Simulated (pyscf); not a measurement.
H₃C–Mg–SH, singlet

Gas-phase minimum from PySCF at ωB97X-D3(BJ)/def2-SVP, one conformer. 

```
Mg
C 1 2.0816
H 2 1.1042 1 112.03
H 2 1.1042 3 106.96 1 -123.05
H 2 1.1045 3 106.83 4 -114.08
S 1 2.3090 5 158.80 2 -179.69
H 6 1.3494 1 93.89 5 -5.28
```
Charge 0, spin multiplicity 1.

Properties at ωB97X-D3(BJ)/def2-SVP:

```yaml
harmonic_wavenumbers_unscaled: 13, 115, 123, 363, 514, 584, 593, 624, 1175, 1437, 1438, 2743, 3045, 3139, 3141 cm⁻¹
zero_point_energy: 27.2 kcal/mol
rotational_symmetry_number: 1
Entropy of this conformer at 298 K and 1 atm, rigid rotor and harmonic oscillator, modes under 100 cm⁻¹ raised to 100: 316.0 J/(mol K)
dipole_moment: 1.74 D
```

Single-point totals, which compare only within one level (frozen core for MP2 and CC):

```csv
level,total energy (hartree)
ωB97X-D3(BJ)/def2-TZVP,-638.91000
PBE/def2-TZVP,-638.48897
r²SCAN/def2-TZVP,-638.76545
B3LYP-D3(BJ)/def2-TZVP,-638.90022
PBE0-D3(BJ)/def2-TZVP,-638.55259
M06-2X/def2-TZVP,-638.78271
ωB97M-D3(BJ)/def2-TZVP,-638.94522
HF/def2-TZVPP,-637.40133
MP2/def2-TZVPP,-637.96516
CCSD/def2-TZVPP,-638.00592
CCSD(T)/def2-TZVPP,-638.02515
```

The lowest mode is so soft that the shape along it may change with the basis. Soft torsions are taken as harmonic, which can shift the entropy by several J/(mol K). The CCSD(T) − MP2 part came from the unnamed code, without density fitting, on the same reference. The frozen core leaves the outer d or s,p core shells of the metals and heavy elements correlated in the MP2 and CC values, and def2-TZVPP describes them poorly, so these totals are far from the basis limit.
